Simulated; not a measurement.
CH4GeS, SMILES `[CH3][Ge][SH]` (excited triplet; C–Ge–S–H torsion 93°) (charge 0, multiplicity 3). This triplet is an excited state, 1.65 eV above the relaxed singlet at the level frozen-core CCSD(T)/cc-pVTZ // B3LYP-D3(BJ)/def2-TZVP.

These are frozen-core CCSD(T)/cc-pVDZ // B3LYP-D3(BJ)/def2-TZVP values and carry that method's errors.

Input for the program:
```yaml
crystal:
  periodic: [false, false, false]
  atoms:
    - { symbol: C, position_ang: [-1.1917, 0.115493, -0.3819] }
    - { symbol: Ge, position_ang: [0.380178, -0.945859, 0.330051] }
    - { symbol: S, position_ang: [2.373111, -0.480411, -0.591848] }
    - { symbol: H, position_ang: [-2.095577, -0.259014, 0.09242] }
    - { symbol: H, position_ang: [-1.031613, 1.162972, -0.134393] }
    - { symbol: H, position_ang: [-1.231836, -0.033504, -1.458953] }
    - { symbol: H, position_ang: [2.797431, 0.440319, 0.296603] }
basis:
  gaussian: { orbitals: cc-pVDZ }
correlation:
  method: ccsd_t
magnetization:
  spin_polarized: true
  initial_magnetization: 2
```

Output:

```
Functional definition: HF
827 factors; integrals over basis functions are off by at most 1.1e-3 eV
mean field evaluation 1: about -68381.2901 eV, gradient 1.5e1 eV
mean field evaluation 2: about -68381.2960 eV, gradient 1.5e1 eV
mean field evaluation 4: about -68383.1781 eV, gradient 2.3e0 eV
mean field evaluation 8: about -68383.2863 eV, gradient 2.4e-1 eV
mean field evaluation 16: about -68382.8770 eV, gradient 6.1e0 eV
mean field evaluation 32: about -68380.6157 eV, gradient 1.2e0 eV
mean field evaluation 64: about -68379.0849 eV, gradient 6.6e-1 eV
mean field -68383.28911524 eV, -2513.0395231268 hartree, gradient 1.7e-6 eV, S^2 2.012181; 1 other end points of the search recorded, 0 dependent functions left out
determinant -68383.28911524 eV, -2513.0395231268 hartree, with singles and doubles -68394.21376873 eV, -2513.4409967377 hartree
determinant -68380.44050917 eV, -2512.9348387845 hartree, with singles and doubles -68391.47821115 eV, -2513.3404668507 hartree
15 core orbitals not correlated
reference -68383.28911524 eV, -2513.0395231268 hartree; 15, 13 occupied and 49, 51 virtual orbitals, 827 factors
second order -9.73914654 eV of doubles, -0.00000000 eV of singles
cycle   1  -10.92480420 eV  change   -1.5e-4 eV  update   1.9e-3
cycle   2  -10.92559198 eV  change   -7.9e-4 eV  update   1.5e-3
cycle   3  -10.92498248 eV  change    6.1e-4 eV  update   6.2e-4
cycle   4  -10.92515653 eV  change   -1.7e-4 eV  update   2.9e-4
cycle   5  -10.92557456 eV  change   -4.2e-4 eV  update   7.1e-5
cycle   6  -10.92569191 eV  change   -1.2e-4 eV  update   3.3e-5
cycle   7  -10.92565426 eV  change    3.8e-5 eV  update   1.5e-5
cycle   8  -10.92564330 eV  change    1.1e-5 eV  update   7.2e-6
perturbative correction -0.34603350 eV, -0.0127164964 hartree
Total energy: -68394.56079204 eV, -2513.4537496090 hartree
```
